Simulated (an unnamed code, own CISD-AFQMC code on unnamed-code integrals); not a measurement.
H3NSi, SMILES `N[SiH]` (lower singlet) (charge 0, multiplicity 1). This singlet lies 1.81 eV below the relaxed triplet at the level composite: frozen-core CCSD(T) with HF/cc-pVQZ and the correlation energy extrapolated as X^-3 from cc-pVTZ and cc-pVQZ, plus CCSDT(Q) minus CCSD(T) in cc-pVDZ // PBE0-D3(BJ)/def2-TZVP (unnamed code).

Cartesian coordinates (Å):
```xyz
5

N     -0.5623    -0.0405     0.0027
Si     0.9501    -0.8258     0.1002
H     -1.4292    -0.5521     0.0589
H     -0.7137     0.9492    -0.1132
H      1.7551     0.4692    -0.0485
```
Charge 0, multiplicity 1.

Frozen-core energies in cc-pVDZ from the unnamed code at a geometry from PBE0-D3(BJ)/def2-TZVP; the HF reference has <S^2> = 0.00 and the T1 diagnostic is 0.018.

```csv
level,energy (Ha)
HF,-345.10956
MP2,-345.37059
CCSD,-345.40042
CCSD(T),-345.40853
```

### Question
Estimate the energies of CCSDT, phaseless AFQMC, CISD trial (own CISD-AFQMC code on the unnamed code integrals; ±0.38 mHa) and CCSDT(Q), and give each level's difference from CCSDT(Q).

### Answer

```csv
level,energy (Ha),difference from CCSDT(Q) (mHa)
MP2,-345.37059,39.43
CCSD,-345.40042,9.60
CCSD(T),-345.40853,1.49
CCSDT,-345.40929,0.74
"phaseless AFQMC, CISD trial (own CISD-AFQMC code on the unnamed code integrals; ±0.38 mHa)",-345.40951,0.52
CCSDT(Q),-345.41002,0.00
```
